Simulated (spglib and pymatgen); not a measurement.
## TiSiRu in Ima2

```cif
data_Ru12Si12Ti12
_chemical_formula_sum 'Ti12 Si12 Ru12'
_space_group_name_H-M_alt 'Ima2'
_space_group_IT_number 46
_space_group_name_Hall 'I 2 -2a'
_cell_length_a 7.05689
_cell_length_b 11.15088
_cell_length_c 6.46382
_cell_angle_alpha 90.000
_cell_angle_beta 90.000
_cell_angle_gamma 90.000
loop_
_atom_site_label
_atom_site_type_symbol
_atom_site_symmetry_multiplicity
_atom_site_Wyckoff_symbol
_atom_site_fract_x
_atom_site_fract_y
_atom_site_fract_z
_atom_site_occupancy
Ti1 Ti 4 b 0.25000 0.50397 0.41622 1
Ti2 Ti 4 b 0.75000 0.22372 0.26915 1
Ti3 Ti 4 b 0.25000 0.19531 0.29590 1
Si1 Si 4 b 0.25000 0.53124 0.00727 1
Si2 Si 8 c 0.00717 0.33246 0.49491 1
Ru1 Ru 4 a 0.00000 0.00000 0.24562 1
Ru2 Ru 8 c 0.03515 0.37361 0.12356 1
```

Question: Decompose the zone-centre vibrations into irreducible representations and say which are IR or Raman active.

Answer: Point group mm2, 18 atoms in the primitive cell, 54 modes. Γ = 15A1 + 11A2 + 12B1 + 16B2. Acoustic: A1 + B1 + B2. IR active: 14A1 + 11B1 + 15B2. Raman active: 14A1 + 11A2 + 11B1 + 15B2. Silent: none. (Labels as in phonopy's character tables, standard setting.)

Question: Which tensor components does the point group allow?

Answer: 
- Point group: mm2
- Centre of inversion: no
- Chiral (Sohncke) group: no
- Spontaneous polarisation: allowed, components z
- Dielectric tensor: 3 independent; non-zero ε11, ε22, ε33
- Piezoelectric tensor: 5 independent; non-zero d15, d24, d31, d32, d33
- Elastic tensor: 9 independent; non-zero C11, C12, C13, C22, C23, C33, C44, C55, C66

(Cartesian frame: a along x, b in the xy plane; Voigt indices.)

The structure is the DFT-relaxed one (GGA, GGA+U or r2SCAN) of Materials Project entry mp-11560. Worked out with spglib and pymatgen to 0.01 Å.
